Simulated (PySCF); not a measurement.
Vertical excitations of a molecule C₃H₇BO₂ from TDA-CAM-B3LYP/def2-SVPD (PySCF), as energy in eV (oscillator strength): 7.72 (0.001), 7.91 (0.031), 8.00 (0.010), 8.42 (0.023), 8.67 (0.091), 8.73 (0.108), 8.76 (0.004), 8.84 (0.001), 9.03 (0.000), 9.05 (0.046). Lowest triplet (TDA): 7.30 eV. Geometry optimised at B3LYP-D3(BJ)/def2-SVP. One conformer was computed; it need not be the lowest.

Problem. Which molecule gave these data?
(A) OB1CCOC1
(B) CB(C=O)CO
(C) COB1CCO1
(D) OB1CC(O)C1

Solution. C, COB1CCO1
